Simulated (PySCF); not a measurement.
SiH2I2, SMILES [SiH2](I)I. Coordinates come from a B3LYP-D3(BJ)/def2-SVP optimisation. The isomer is the one that the SMILES or the coordinates give; other isomers of the formula were not compared. The def2 effective core potentials stand for the cores of I; spin–orbit coupling is left out.

Computed equilibrium geometry at B3LYP-D3(BJ)/def2-SVP (PySCF confirms it by a frequency run) as bond lengths and angles, and its point group:
point group C2v.
Atoms: Si1 I2 I3 H4 H5. Bonds (Å): Si1–I2 2.461, Si1–I3 2.461, Si1–H4 1.483, Si1–H5 1.483. Angles (°): I2–Si1–I3 111.9, I2–Si1–H4 108.3, I2–Si1–H5 108.3, I3–Si1–H4 108.3, I3–Si1–H5 108.3, H4–Si1–H5 111.8.
Charge 0, spin multiplicity 1.
